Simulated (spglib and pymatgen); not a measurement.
**K2AgRhF6 structure problem**

```cif
data_Ag4F24K8Rh4
_chemical_formula_sum 'K8 Ag4 Rh4 F24'
_space_group_name_H-M_alt 'Fm-3m'
_space_group_IT_number 225
_space_group_name_Hall '-F 4 2 3'
_cell_length_a 8.75529
_cell_length_b 8.75529
_cell_length_c 8.75529
_cell_angle_alpha 90.000
_cell_angle_beta 90.000
_cell_angle_gamma 90.000
loop_
_atom_site_label
_atom_site_type_symbol
_atom_site_symmetry_multiplicity
_atom_site_Wyckoff_symbol
_atom_site_fract_x
_atom_site_fract_y
_atom_site_fract_z
_atom_site_occupancy
K1 K 8 c 0.25000 0.25000 0.25000 1
Ag1 Ag 4 b 0.50000 0.50000 0.50000 1
Rh1 Rh 4 a 0.00000 0.00000 0.00000 1
F1 F 24 e 0.00000 0.00000 0.23131 1
```

Problem. With the formal charges K +1, Ag +1, Rh +3, F -1, give the electrostatic site potentials and the Ewald energy per formula unit.

Solution. Ewald energy -91.98 eV per K2AgRhF6 (-8874 kJ/mol). Potentials: K (8c) -8.83 V, Ag (4b) -12.54 V, Rh (4a) -28.65 V, F (24e) 11.30 V (zero of potential: the cell average). This is the point-charge term alone, without repulsion, polarisation or covalency.

Structure: Materials Project mp-1111950, relaxed with DFT. Analysis: spglib and pymatgen, 0.01 Å.
